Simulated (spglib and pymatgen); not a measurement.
# Yb3Ag2 in P4/mbm

Space group P4/mbm (No. 127); a = b = 8.2091 Å, c = 4.1579 Å, α = β = γ = 90.00°

```tsv
atom	site	symmetry	x	y	z
Yb	4h	m.2m	0.1621	0.3379	0.5000
Yb	2a	4/m..	0.0000	0.0000	0.0000
Ag	4g	m.2m	0.3707	0.1293	0.0000
```

How many optical modes are there at Γ, of which symmetry, and which show in IR and Raman spectra?

Point group 4/mmm, 10 atoms in the primitive cell, 30 modes. Γ = 2A1g + 2A2g + 2B1g + 2B2g + 2Eg + A1u + 3A2u + 2B1u + 6Eu. Acoustic: A2u + Eu. IR active: 2A2u + 5Eu. Raman active: 2A1g + 2B1g + 2B2g + 2Eg. Silent: 2A2g + A1u + 2B1u. (Labels as in phonopy's character tables, standard setting.)

Structure: Materials Project mp-571608, relaxed with DFT. Analysis: spglib and pymatgen, 0.01 Å.
